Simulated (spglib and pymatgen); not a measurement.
Simulated powder pattern, Cu Kα, λ = 1.54184 Å (kinematic, ideal powder, no thermal factors, no anomalous dispersion; the 14 strongest lines at most, above 1 %, up to 2θ = 90°):

```
2θ (°)  I/Imax (%)
------  ----------
31.72           21
32.30           12
32.86           26
34.53          100
34.60           98
34.67           80
34.86           12
36.80           22
37.30           19
37.84           21
49.54           30
56.32           13
61.88           29
62.01           12
```

### Question
Which structure gives this pattern?
(A) Tb5(In2Pd)2, Pbam (No. 55), a = 8.0640 Å, b = 18.2618 Å, c = 3.6485 Å, α = β = γ = 90.00°
(B) Tb4InIr, F-43m (No. 216), a = b = c = 13.6731 Å, α = β = γ = 90.00°
(C) Tb11In9Pd4, Cmmm (No. 65), a = 14.6102 Å, b = 21.9973 Å, c = 3.6797 Å, α = β = γ = 90.00°
(D) TbIn2Ni9, P4/mbm (No. 127), a = b = 8.2079 Å, c = 4.7909 Å, α = β = γ = 90.00°

### Answer
C, Tb11In9Pd4, Cmmm (No. 65), a = 14.6102 Å, b = 21.9973 Å, c = 3.6797 Å, α = β = γ = 90.00°

Other candidates: TbIn2Ni9, DFT-relaxed, Materials Project mp-1191278; Tb4InIr, DFT-relaxed, Materials Project mp-604378; Tb5(In2Pd)2, DFT-relaxed, Materials Project mp-1192980.

Structure: Materials Project mp-1192444, relaxed with DFT. Worked out with spglib and pymatgen to 0.01 Å.
